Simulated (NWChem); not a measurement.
System: C₃H₄N₂; SMILES C1=NCN=C1

```xyz
9

C      0.7372     0.0000     0.9056
N      1.1817     0.0000    -0.2968
C      0.0000     0.0000    -1.1177
N     -1.1817     0.0000    -0.2968
C     -0.7372     0.0000     0.9056
H      1.3939     0.0000     1.7822
H      0.0000    -0.8814    -1.7851
H      0.0000     0.8814    -1.7851
H     -1.3939     0.0000     1.7822
```
Atoms are numbered in this order, from 1.

Computed with NWChem. All runs use the structure optimised with PBE0/def2-SVP.

For level PBE/def2-TZVP:

```
Item                         Result
---------------------------  ------
highest occupied level (eV)   -6.48
orbital gap (eV)               3.81
dipole (D)                     1.05
```

Problem. Estimate the same quantities for level Hartree-Fock/def2-TZVP.

Solution. The highest occupied level (eV) is -11.17 and the orbital gap (eV) comes out as 13.35. The dipole (D) comes out as 1.64.
